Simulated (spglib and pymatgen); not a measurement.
Space group I4/mcm (No. 140); a = b = 5.5095 Å, c = 10.2795 Å, α = β = γ = 90.00°

| atom | site | symmetry | x | y | z |
|---|---|---|---|---|---|
| Fe | 16l | ..m | 0.3311 | 0.1689 | 0.1362 |
| Fe | 4c | 4/m.. | 0.0000 | 0.0000 | 0.0000 |
| Si | 4a | 422 | 0.0000 | 0.0000 | 0.2500 |
| B | 8h | m.2m | 0.1196 | 0.3804 | 0.0000 |

Question: Do the factor-group analysis of the Γ-point phonons.

Answer: Point group 4/mmm, 16 atoms in the primitive cell, 48 modes. Γ = 3A1g + 3A2g + 2B1g + 3B2g + 5Eg + 2A1u + 5A2u + 3B1u + B2u + 8Eu. Acoustic: A2u + Eu. IR active: 4A2u + 7Eu. Raman active: 3A1g + 2B1g + 3B2g + 5Eg. Silent: 3A2g + 2A1u + 3B1u + B2u. (Labels as in phonopy's character tables, standard setting.)

Question: State what symmetry allows for the dielectric, piezoelectric and elastic tensors.

Answer: 
| Item | Result |
|---|---|
| Point group | 4/mmm |
| Centre of inversion | yes |
| Chiral (Sohncke) group | no |
| Spontaneous polarisation | forbidden |
| Dielectric tensor | 2 independent; non-zero ε11, ε22, ε33 |
| Piezoelectric tensor | all zero |
| Elastic tensor | 6 independent; non-zero C11, C12, C13, C22, C23, C33, C44, C55, C66 |

(Cartesian frame: a along x, b in the xy plane; Voigt indices.)

Structure: Materials Project mp-1105372, relaxed with DFT. Worked out with spglib and pymatgen to 0.01 Å.
